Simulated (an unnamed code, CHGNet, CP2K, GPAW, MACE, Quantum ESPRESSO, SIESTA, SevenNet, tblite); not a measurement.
**CP2K runs on Ge(100) slab, H on the bottom face, dimerised (64 atoms)**

How do the settings of CP2K change the result for Ge(100) slab, H on the bottom face, dimerised (64 atoms)? A plane-wave run serves as the yardstick.

Main program and level: CP2K 2026.2; the method is named at each step.

## (1) Starting point

The cell holds 64 atoms: 48 Ge and 16 H. Cell: a = 16.003 Å, b = 8.002 Å, c = 17.956 Å, α = 90.0°, β = 90.0°, γ = 90.0°. It derives from Ge (diamond-structure). Diamond-structure Ge (a = 5.658 Å), (100) slab of 6 atomic planes, 4 x 2 surface cells, H on the broken bonds of the bottom face, 10 Å of vacuum; top atoms paired into dimers, p(2x2) buckling; displaced by a Gaussian of 0.02 Å. Then every atom was moved at random, 0.02 Å r.m.s. a Cartesian component (hydrogen 0.6 of that). Regions: slab, 48 atoms (48 Ge); hydrogen, 16 atoms (16 H). Vacuum lies along c.

The yardstick, on the same geometry:

```
method                 : Kohn-Sham DFT, PBE, PAW, plane waves (unnamed code); cutoff 420 eV, Γ point, fermi-dirac smearing of 0.05 eV; PAW set soft_2
r.m.s. force component : 0.615 eV/Å
longest force          : 3.734 eV/Å
SCF cycles             : 12
time                   : 17 s on 8 threads of Arm Neoverse V2, shared host
CPU time               : 2.1 min
```

## (2) PBE, DZVP-MOLOPT-SR, 450/50 Ry, diagonalisation

Method: Kohn-Sham DFT, PBE, GTH-PBE pseudopotentials, Gaussian and plane waves, DZVP-MOLOPT-SR-GTH, diagonalisation.

The input, input.inp:

```
&GLOBAL
  PROJECT cell
  RUN_TYPE ENERGY_FORCE
  PRINT_LEVEL LOW
&END GLOBAL
&FORCE_EVAL
  METHOD QS
  &DFT
    BASIS_SET_FILE_NAME BASIS_MOLOPT
    POTENTIAL_FILE_NAME GTH_POTENTIALS
    &MGRID
      CUTOFF 450
      REL_CUTOFF 50
    &END MGRID
    &QS
      EPS_DEFAULT 1.0E-12
    &END QS
    &SCF
      SCF_GUESS ATOMIC
      EPS_SCF 1.0E-06
      MAX_SCF 200
      ADDED_MOS 26
      &DIAGONALIZATION
        ALGORITHM STANDARD
      &END DIAGONALIZATION
      &SMEAR ON
        METHOD FERMI_DIRAC
        ELECTRONIC_TEMPERATURE [K] 580
      &END SMEAR
      &MIXING
        METHOD BROYDEN_MIXING
        ALPHA 0.15
        NBROYDEN 8
      &END MIXING
      &PRINT
        &RESTART OFF
        &END RESTART
      &END PRINT
    &END SCF
    &XC
      &XC_FUNCTIONAL PBE
      &END XC_FUNCTIONAL
    &END XC
    &PRINT
      &MULLIKEN ON
      &END MULLIKEN
      &LOWDIN ON
      &END LOWDIN
      &MO ON
        EIGENVALUES T
        OCCUPATION_NUMBERS T
        MO_INDEX_RANGE 93 116
        &EACH
          QS_SCF 0
        &END EACH
        ADD_LAST NUMERIC
      &END MO
    &END PRINT
  &END DFT
  &SUBSYS
    &CELL
      A 16.00324 0.00000 0.00000
      B 0.00000 8.00162 0.00000
      C 0.00000 0.00000 17.95585
    &END CELL
    &COORD
      Ge 2.01737 2.00449 5.86564
      Ge 0.03441 1.97632 7.25632
      Ge 0.00016 3.99505 8.70033
      Ge 2.01465 0.05273 10.09945
      Ge 2.01529 2.01265 11.55603
      Ge 0.01008 2.81681 12.91618
      Ge 2.04393 5.98313 5.89042
      Ge 0.01568 6.01298 7.28361
      Ge 15.98692 7.99306 8.71828
      Ge 2.06058 4.03498 10.09334
      Ge 1.97832 5.99297 11.62605
      Ge 0.08482 5.20169 12.26259
      Ge 6.04714 2.02657 5.85002
      Ge 4.00673 1.96984 7.31503
      Ge 4.02353 3.98337 8.71577
      Ge 6.03834 7.99578 10.13195
      Ge 6.03386 1.99816 11.57075
      Ge 4.01185 2.76888 12.27965
      Ge 6.05499 6.00658 5.89203
      Ge 4.06466 6.01970 7.27248
      Ge 4.07170 7.96657 8.72744
      Ge 5.98089 3.99017 10.11381
      Ge 6.01130 5.95929 11.52532
      Ge 3.99633 5.19289 12.90271
      Ge 10.02251 1.98296 5.85684
      Ge 8.02739 1.97904 7.30713
      Ge 8.02466 3.96464 8.73857
      Ge 10.00443 7.96457 10.09155
      Ge 10.01755 1.92799 11.58332
      Ge 8.02338 2.77208 12.96556
      Ge 10.03083 5.98569 5.87031
      Ge 8.08564 6.05883 7.29833
      Ge 8.05795 7.96161 8.71900
      Ge 10.05228 4.00057 10.09927
      Ge 10.01131 5.93584 11.54956
      Ge 8.04147 5.20089 12.23853
      Ge 14.01036 1.96776 5.87084
      Ge 12.02163 2.00129 7.26404
      Ge 12.01779 4.06946 8.72205
      Ge 13.94794 7.94481 10.15637
      Ge 14.03372 1.98280 11.54274
      Ge 11.99891 2.78392 12.30981
      Ge 14.03836 5.95625 5.89239
      Ge 12.05588 5.95809 7.34143
      Ge 12.01875 0.01088 8.72205
      Ge 14.01228 3.99329 10.12961
      Ge 13.99947 6.01394 11.52801
      Ge 12.03732 5.24370 12.95694
      H 2.02825 0.74727 4.98688
      H 2.01081 3.23073 5.00286
      H 2.04825 7.27467 5.03033
      H 2.04697 4.74000 4.97377
      H 6.04954 0.78336 4.99424
      H 5.98409 3.22065 4.98706
      H 6.02698 7.23394 4.98670
      H 6.02346 4.71543 5.02315
[... 4 atom lines left out ...]
      H 14.00460 0.76279 5.00968
      H 13.97819 3.24370 4.99191
      H 14.00540 7.20802 5.05996
      H 14.02252 4.76032 5.03967
    &END COORD
    &KIND Ge
      BASIS_SET DZVP-MOLOPT-SR-GTH-q4
      POTENTIAL GTH-PBE-q4
    &END KIND
    &KIND H
      BASIS_SET DZVP-MOLOPT-SR-GTH-q1
      POTENTIAL GTH-PBE-q1
    &END KIND
  &END SUBSYS
  &PRINT
    &FORCES ON
    &END FORCES
  &END PRINT
&END FORCE_EVAL
```

Run with:

```bash
$ OMP_NUM_THREADS=2 cp2k.psmp -i input.inp > output.txt
```

Numbers of over 12 decimals in the logs are rounded to 6 here.

Output:

```text
CP2K| version string:                                       CP2K version 2026.2
 CP2K| Input file name                                                 input.inp
 GLOBAL| Basis set file name                                        BASIS_MOLOPT
 GLOBAL| Potential file name                                      GTH_POTENTIALS
 GLOBAL| Run type                                                   ENERGY_FORCE
 GLOBAL| Total number of message passing processes                             1
 GLOBAL| Number of threads for this process                                    2
 TOTAL NUMBERS AND MAXIMUM NUMBERS
  Total number of            - Atomic kinds:                                   2
                             - Atoms:                                         64
                             - Shell sets:                                    64
                             - Shells:                                       288
                             - Primitive Cartesian functions:                272
                             - Cartesian basis functions:                    752
                             - Spherical basis functions:                    704
  Maximum angular momentum of- Orbital basis functions:                        2
                             - Local part of the GTH pseudopotential:          2
                             - Non-local part of the GTH pseudopotential:      4
 SCF PARAMETERS         Density guess:                                    ATOMIC
                        max_scf:                                             200
                        eps_scf:                                        1.00E-06
                        added MOs                                        26    0
                        Mixing method:                            BROYDEN_MIXING
                                                charge density mixing in g-space
                        Smear method:                                FERMI_DIRAC
                        Electronic temperature [K]:                        580.0
                        Electronic temperature [a.u.]:                  1.84E-03
                        Accuracy threshold:                             1.00E-10
 Extrapolation method: initial_guess
 Number of electrons:                                                        208
 Number of occupied orbitals:                                                104
 Number of molecular orbitals:                                               130
 Number of orbital functions:                                                704
 Number of independent orbital functions:                                    704
 SCF WAVEFUNCTION OPTIMIZATION
  Step     Update method      Convergence         Total energy    Change
     1 NoMix/Diag. 0.15E+00     0.85914947      -196.7439071306 -1.97E+02
     2 Broy./Diag. 0.15E+00     0.04494347      -196.2564156689  4.87E-01
     3 Broy./Diag. 0.15E+00     0.15921700      -196.0943579857  1.62E-01
     4 Broy./Diag. 0.15E+00     0.07276357      -196.8098622815 -7.16E-01
     5 Broy./Diag. 0.15E+00     0.02841914      -196.8542565645 -4.44E-02
     6 Broy./Diag. 0.15E+00     0.02005669      -196.8988936287 -4.46E-02
     7 Broy./Diag. 0.15E+00     0.00900123      -196.9220208134 -2.31E-02
[...]
31 Broy./Diag. 0.15E+00     0.00000541      -196.9707194388 -9.69E-06
    32 Broy./Diag. 0.15E+00     0.00000219      -196.9707235301 -4.09E-06
    33 Broy./Diag. 0.15E+00     0.00000091      -196.9707223272  1.20E-06
  *** SCF run converged in    33 steps ***
  Electronic density on regular grids:       -208.0000000000        0.0000000000
  Core density on regular grids:              207.9999999993       -0.0000000007
  Total charge density on r-space grids:       -0.0000000007
  Total charge density g-space grids:          -0.0000000007
  Overlap energy of the core charge distribution:               1.73728e-05
  Self energy of the core charge distribution:               -423.769065
  Core Hamiltonian energy:                                    104.835603
  Hartree energy:                                             183.950868
  Exchange-correlation energy:                                -61.980501
  Electronic entropic energy:                                  -0.00764447
  Fermi energy:                                                -0.0071756
  Total energy:                                              -196.970722
  Total energy (extrapolated to T->0):                       -196.966900
 MO| EIGENVALUES AND OCCUPATION NUMBERS
 MO|
 MO|  Index      Eigenvalue [a.u.]        Eigenvalue [eV]             Occupation
 MO|     93              -0.041758              -1.136285               2.000000
 MO|     94              -0.039867              -1.084848               2.000000
 MO|     95              -0.035948              -0.978186               2.000000
 MO|     96              -0.032493              -0.884166               1.999998
 MO|     97              -0.031710              -0.862861               1.999997
 MO|     98              -0.025134              -0.683934               1.999887
[...]
MO|    114               0.056538               1.538488               0.000000
 MO|    115               0.058076               1.580326               0.000000
 MO|    116               0.061366               1.669849               0.000000
 MO| Sum:                                                             208.000000
 MO| E(Fermi):           -0.007176 a.u.         -0.195258 eV
 !-----------------------------------------------------------------------------!
                     Mulliken Population Analysis
 #  Atom  Element  Kind  Atomic population                           Net charge
       1     Ge       1          3.970532                              0.029468
       2     Ge       1          4.068628                             -0.068628
       3     Ge       1          3.973672                              0.026328
       4     Ge       1          3.957549                              0.042451
       5     Ge       1          3.994274                              0.005726
       6     Ge       1          3.985866                              0.014134
[...]
# Total charge                            208.000000                  0.000000
 !-----------------------------------------------------------------------------!
 LOWDIN POPULATION ANALYSIS
 #  Atom  Element  Kind  Atomic population                           Net charge
[...]
62     H        2          1.196386                             -0.196386
      63     H        2          1.214994                             -0.214994
      64     H        2          1.230152                             -0.230152
 # Total charge                            208.000000                  0.000000
 ENERGY| Total FORCE_EVAL ( QS ) energy [hartree]           -196.970706
 FORCES| Atomic forces [hartree/bohr]
 FORCES|   Atom     x               y               z               |f|
 FORCES|      1  3.13867107E-03 -1.25167532E-02  5.25791625E-03   1.39343478E-02
 FORCES|      2 -5.60389013E-03  4.82944134E-03  4.54558668E-03   8.68270963E-03
 FORCES|      3  4.00677671E-03 -4.23730975E-03 -2.06250364E-03   6.18570730E-03
 FORCES|      4  1.56618741E-03 -1.25985795E-02  6.18681901E-03   1.41228141E-02
 FORCES|      5 -3.10701533E-02 -4.17119712E-03 -3.49502297E-03   3.15431212E-02
 FORCES|      6  1.35912202E-03 -1.70699820E-02  1.01815283E-02   1.99222242E-02
[...]
FORCES|     62  1.18819549E-04 -1.43257617E-02  2.04606073E-03   1.44716250E-02
 FORCES|     63 -2.88885767E-04 -2.12490774E-03 -5.67354823E-03   6.06529780E-03
 FORCES|     64  9.55184026E-04 -9.35148086E-03 -1.23097182E-02   1.54884387E-02
 FORCES| Sum    -2.11361037E-06 -1.62191743E-06  2.78800094E-06
 FORCES| Total atomic force                                       3.85628243E-06
```

Hardware: 2 threads of Arm Neoverse V2, shared host.

Banners, paths, timers and routine set-up lines are dropped from the logs unmarked, and long logs keep their key lines alone; longer cuts are marked.

Compared with the plane-wave run:

| Quantity | Value |
| --- | --- |
| r.m.s. force component | 0.5963 eV/Å |
| r.m.s. difference of force components | 54.68 meV/Å |
| longest difference of force vectors | 193.7 meV/Å |
| force difference over r.m.s. force | 8.892 % |
| slope of forces against the reference's | 0.9662 |
| correlation of force components | 0.9964 |

Length of the force difference by element (eV/Å):

```
element  atoms   mean   most
     Ge     48  0.078   0.19
      H     16  0.066  0.078
```

A closer look about Ge30, which has 3 bonded neighbours where the commonest count for Ge is 4: 10 atoms, nearest first, numbered in the order of the input, with positions taken from that point.

```
atom      x      y      z  distance (Å)  bonds  Mulliken charge (e)     Fx     Fy  Fz (eV/Å)
Ge30   0.00   0.00   0.00          0.00      3                 0.03   0.05  -0.60       0.41
Ge36   0.02   2.43  -0.73          2.54      3                 0.01  -0.86  -1.04       0.75
Ge17  -1.99  -0.77  -1.39          2.55      4                 0.00   1.35  -0.42       0.00
Ge29   1.99  -0.84  -1.38          2.57      4                 0.00  -1.40   0.02      -0.16
Ge22  -2.04   1.22  -2.85          3.71      4                -0.10   0.35  -0.24      -0.78
Ge34   2.03   1.23  -2.87          3.72      4                -0.09  -0.25  -0.66      -0.31
Ge35   1.99   3.16  -1.42          4.00      4                 0.00   2.14   1.29      -0.29
Ge42   3.98   0.01  -0.66          4.03      3                 0.01   0.36   0.58       0.27
Ge23  -2.01   3.19  -1.44          4.03      4                 0.00  -1.26   0.75       0.18
Ge18  -4.01   0.00  -0.69          4.07      3                 0.01   0.22   0.54       0.50
```

Forces lie 8.9 % from the reference's.

## (3) PBE, TZVP-MOLOPT (SR for Ge), 450/50 Ry, diagonalisation

Method: Kohn-Sham DFT, PBE, GTH-PBE pseudopotentials, Gaussian and plane waves, TZVP-MOLOPT-GTH, diagonalisation.

Changes to input.inp since step 2:

```diff
@@ -9,2 +9,3 @@
     BASIS_SET_FILE_NAME BASIS_MOLOPT
+    BASIS_SET_FILE_NAME BASIS_MOLOPT_UCL
     POTENTIAL_FILE_NAME GTH_POTENTIALS
@@ -65,7 +66,8 @@
     &END CELL
-    &COORD
-[... 64 atom lines left out: the same atoms as in the first run ...]
-    &END COORD
+    &TOPOLOGY
+      COORD_FILE_NAME structure.xyz
+      COORD_FILE_FORMAT XYZ
+    &END TOPOLOGY
     &KIND Ge
-      BASIS_SET DZVP-MOLOPT-SR-GTH-q4
+      BASIS_SET TZVP-MOLOPT-SR-GTH-q4
       POTENTIAL GTH-PBE-q4
@@ -73,3 +75,3 @@
     &KIND H
-      BASIS_SET DZVP-MOLOPT-SR-GTH-q1
+      BASIS_SET TZVP-MOLOPT-GTH-q1
       POTENTIAL GTH-PBE-q1
```

The input, structure.xyz:

```xyz
64

Ge 2.01737 2.00449 5.86564
Ge 0.03441 1.97632 7.25632
Ge 0.00016 3.99505 8.70033
Ge 2.01465 0.05273 10.09945
Ge 2.01529 2.01265 11.55603
Ge 0.01008 2.81681 12.91618
Ge 2.04393 5.98313 5.89042
Ge 0.01568 6.01298 7.28361
Ge 15.98692 7.99306 8.71828
Ge 2.06058 4.03498 10.09334
Ge 1.97832 5.99297 11.62605
Ge 0.08482 5.20169 12.26259
Ge 6.04714 2.02657 5.85002
Ge 4.00673 1.96984 7.31503
Ge 4.02353 3.98337 8.71577
Ge 6.03834 7.99578 10.13195
Ge 6.03386 1.99816 11.57075
Ge 4.01185 2.76888 12.27965
Ge 6.05499 6.00658 5.89203
Ge 4.06466 6.01970 7.27248
[... 40 atom lines left out ...]
H 14.00460 0.76279 5.00968
H 13.97819 3.24370 4.99191
H 14.00540 7.20802 5.05996
H 14.02252 4.76032 5.03967
```

Output:

```text
CP2K| version string:                                       CP2K version 2026.2
 CP2K| Input file name                                                 input.inp
 GLOBAL| Basis set file name                                        BASIS_MOLOPT
 GLOBAL| Potential file name                                      GTH_POTENTIALS
[... lines left out ...]
                        Smear method:                                FERMI_DIRAC
[... lines left out ...]
 Number of electrons:                                                        208
[... lines left out ...]
  Step     Update method    Convergence         Total energy    Change
[... lines left out ...]
  *** SCF run converged in    30 steps ***
[... lines left out ...]
  Fermi energy:                                                -0.011016
  Total energy:                                              -197.107238
  Total energy (extrapolated to T->0):                       -197.103483
[... lines left out ...]
 MO| E(Fermi):           -0.011016 a.u.         -0.299759 eV
[... lines left out ...]
      63     H        2          1.141274                             -0.141274
      64     H        2          1.151667                             -0.151667
 # Total charge                            208.000000                  0.000000
 ENERGY| Total FORCE_EVAL ( QS ) energy [hartree]           -197.107251
 FORCES| Atomic forces [hartree/bohr]
 FORCES|   Atom     x               y               z               |f|
 FORCES|      1  3.11510467E-03 -1.21813639E-02  7.39242790E-03   1.45855234E-02
 FORCES|      2 -5.60001601E-03  4.82675521E-03  4.66112062E-03   8.73978207E-03
 FORCES|      3  4.05387571E-03 -4.29122298E-03 -1.91803826E-03   6.20704226E-03
[...]
FORCES|     63 -3.16818992E-04 -1.44558836E-03 -6.37405884E-03   6.54360192E-03
 FORCES|     64  9.90552864E-04 -9.14396729E-03 -1.26652518E-02   1.56525377E-02
 FORCES| Sum    -2.35446347E-06 -2.03725675E-06  2.47642001E-06
 FORCES| Total atomic force                                       3.97826210E-06
```

Hardware: 2 threads.

Numbers from this run, and their distance from the reference:

```
r.m.s. force component                  : 0.5997 eV/Å
r.m.s. difference of force components   : 33.86 meV/Å
longest difference of force vectors     : 173.6 meV/Å
force difference over r.m.s. force      : 5.506 %
slope of forces against the reference's : 0.9739
correlation of force components         : 0.9988
```

Against the first run (8.9 %), the force difference from the reference is 5.5 %, with 912 basis functions against 704: the larger basis brings the forces nearer.

The difference per atom is largest on Ge (0.053 eV/Å on average, against 0.019 on H).

(Continued in part 2 of 3.)

[Also dropped from logs without a mark: logging warnings of Python, and SIESTA's first energy breakdown and zero terms.]

[Logs are printed without paths, hosts, clocks, repeated set-up lines and the standing remarks that a program may print on its own settings, such as how far it seeks lower states.]

[Hosts, paths, dates, database ids (printed as entryN), source tags and the programs' standing remarks are cut or masked in the printed files.]

[This study's Quantum ESPRESSO runs used version 7.5.]
